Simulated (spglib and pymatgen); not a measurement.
Cd3Ag in P-6m2

Space group P-6m2 (No. 187); a = b = 3.1050 Å, c = 9.6463 Å, α = β = 90.00°, γ = 120.00°

```csv
atom,site,symmetry,x,y,z
Cd,1b,-6m2,0.0000,0.0000,0.5000
Cd,2i,3m.,0.6667,0.3333,0.2378
Ag,1a,-6m2,0.0000,0.0000,0.0000
```

The cell is strained by -2 % along [100]; perpendicular directions and fractional coordinates are kept.

What space group results, and how do the sites split?

Orthorhombic, point group mm2 (order 4, from 12), Pearson symbol oS8. Geometry alone; nothing is said of energy. Sites in one of the equivalent settings:

Space group Amm2 (No. 38); a = 9.646 Å, b = 3.043 Å, c = 5.378 Å, α = 90.00°, β = 90.00°, γ = 90.00°

| atom | site | symmetry | x | y | z |
|---|---|---|---|---|---|
| Cd | 2b | mm2 | 0.5000 | 0.5000 | 0.5000 |
| Cd | 4c | .m. | 0.2378 | 0.0000 | 0.6667 |
| Ag | 2a | mm2 | 0.0000 | 0.0000 | 0.0000 |

Coordinates from mp-1226933 of the Materials Project (computed, not measured). Analysis: spglib and pymatgen, 0.01 Å.
